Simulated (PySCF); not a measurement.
C₃H₈ClFSi, SMILES C[Si@H](F)CCCl. Geometry optimised at PBE-D3(BJ)/def2-SVP. The structure was generated by enumeration; whether it is a known compound was not checked. One conformer was computed; it need not be the lowest.

Computed equilibrium geometry at PBE-D3(BJ)/def2-SVP (PySCF confirms it by a frequency run) as bond lengths and angles (one conformer of several):
Atoms: C1 Si2 F3 C4 C5 Cl6 H7 H8 H9 H10 H11 H12 H13 H14. Bonded distances (Å): C1–Si2 1.875, C1–H7 1.109, C1–H8 1.109, C1–H9 1.110, Si2–F3 1.646, Si2–C4 1.897, Si2–H10 1.503, C4–C5 1.523, C4–H11 1.112, C4–H12 1.114, C5–Cl6 1.810, C5–H13 1.108, C5–H14 1.108. Angles (°): Si2–C1–H7 111.0, Si2–C1–H8 111.0, Si2–C1–H9 110.8, H7–C1–H8 108.0, H7–C1–H9 108.1, H8–C1–H9 107.9, C1–Si2–F3 107.5, C1–Si2–C4 110.3, C1–Si2–H10 111.3, F3–Si2–C4 109.5, F3–Si2–H10 107.8, C4–Si2–H10 110.3, Si2–C4–C5 115.6, Si2–C4–H11 107.8, Si2–C4–H12 107.8, C5–C4–H11 110.3, C5–C4–H12 108.5, H11–C4–H12 106.3, C4–C5–Cl6 111.7, C4–C5–H13 111.6, C4–C5–H14 112.4, Cl6–C5–H13 106.2, Cl6–C5–H14 106.3, H13–C5–H14 108.2.
